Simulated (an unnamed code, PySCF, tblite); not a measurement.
Potential energy surface of H₂Al, doublet: symmetric bend, bond length relaxed. Scanned: H-Al-H angle. Other coordinates (Al-H bond length) were minimised at B3LYP/def2-TZVP.

Cartesian coordinates as functions of the variables (Å; names that start with a are angles):
```
Al  0  0  0
H  r*sin(a/2)  0  r*cos(a/2)
H  -r*sin(a/2)  0  r*cos(a/2)
```

Levels: GFN2-xTB, 300 K electronic temperature (tblite); UHF/cc-pVTZ (PySCF); UMP2/6-31G* = unrestricted MP2 (frozen core)/6-31G*, spherical d in PySCF; UKS-PBE/cc-pVTZ = unrestricted PBE/cc-pVTZ in the unnamed code; PBE0 = unrestricted PBE0/cc-pVTZ (PySCF); CCSD(T) on UHF/cc-pVTZ, 5 core orbitals frozen (PySCF).

Energies in mEh, each method relative to its own lowest point.

```json
[
 {"a / °": "180", "GFN2-xTB": "6.4", "UHF": "42.9", "UMP2/6-31G*": "37.8", "UKS-PBE/cc-pVTZ": "31.4", "PBE0": "33.6", "CCSD(T)": "36.3"},
 {"a / °": "172", "GFN2-xTB": "5.9", "UHF": "38.3", "UMP2/6-31G*": "34.4", "UKS-PBE/cc-pVTZ": "29.3", "PBE0": "31.1", "CCSD(T)": "33.0"},
 {"a / °": "164", "GFN2-xTB": "5.0", "UHF": "29.5", "UMP2/6-31G*": "27.2", "UKS-PBE/cc-pVTZ": "23.8", "PBE0": "25.0", "CCSD(T)": "25.9"},
 {"a / °": "156", "GFN2-xTB": "4.1", "UHF": "20.8", "UMP2/6-31G*": "19.4", "UKS-PBE/cc-pVTZ": "17.2", "PBE0": "18.0", "CCSD(T)": "18.4"},
 {"a / °": "148", "GFN2-xTB": "3.3", "UHF": "13.2", "UMP2/6-31G*": "12.4", "UKS-PBE/cc-pVTZ": "11.1", "PBE0": "11.5", "CCSD(T)": "11.7"},
 {"a / °": "140", "GFN2-xTB": "2.3", "UHF": "7.2", "UMP2/6-31G*": "6.8", "UKS-PBE/cc-pVTZ": "6.1", "PBE0": "6.3", "CCSD(T)": "6.4"},
 {"a / °": "132", "GFN2-xTB": "1.2", "UHF": "2.9", "UMP2/6-31G*": "2.7", "UKS-PBE/cc-pVTZ": "2.5", "PBE0": "2.6", "CCSD(T)": "2.5"},
 {"a / °": "124", "GFN2-xTB": "0.4", "UHF": "0.4", "UMP2/6-31G*": "0.4", "UKS-PBE/cc-pVTZ": "0.4", "PBE0": "0.4", "CCSD(T)": "0.4"},
 {"a / °": "116", "GFN2-xTB": "0.0", "UHF": "0.0", "UMP2/6-31G*": "0.0", "UKS-PBE/cc-pVTZ": "0.0", "PBE0": "0.0", "CCSD(T)": "0.0"},
 {"a / °": "108", "GFN2-xTB": "0.6", "UHF": "1.8", "UMP2/6-31G*": "1.6", "UKS-PBE/cc-pVTZ": "1.4", "PBE0": "1.5", "CCSD(T)": "1.6"},
 {"a / °": "100", "GFN2-xTB": "2.5", "UHF": "6.0", "UMP2/6-31G*": "5.5", "UKS-PBE/cc-pVTZ": "4.8", "PBE0": "5.1", "CCSD(T)": "5.3"},
 {"a / °": "92", "GFN2-xTB": "6.2", "UHF": "12.9", "UMP2/6-31G*": "11.9", "UKS-PBE/cc-pVTZ": "10.4", "PBE0": "11.0", "CCSD(T)": "11.4"},
 {"a / °": "84", "GFN2-xTB": "12.2", "UHF": "22.8", "UMP2/6-31G*": "21.0", "UKS-PBE/cc-pVTZ": "18.5", "PBE0": "19.5", "CCSD(T)": "20.2"},
 {"a / °": "76", "GFN2-xTB": "21.5", "UHF": "36.1", "UMP2/6-31G*": "33.3", "UKS-PBE/cc-pVTZ": "29.4", "PBE0": "31.0", "CCSD(T)": "31.8"},
 {"a / °": "68", "GFN2-xTB": "35.4", "UHF": "53.1", "UMP2/6-31G*": "49.0", "UKS-PBE/cc-pVTZ": "43.4", "PBE0": "45.6", "CCSD(T)": "46.6"},
 {"a / °": "60", "GFN2-xTB": "53.7", "UHF": "74.2", "UMP2/6-31G*": "68.7", "UKS-PBE/cc-pVTZ": "60.6", "PBE0": "63.6", "CCSD(T)": "64.6"}
]
```
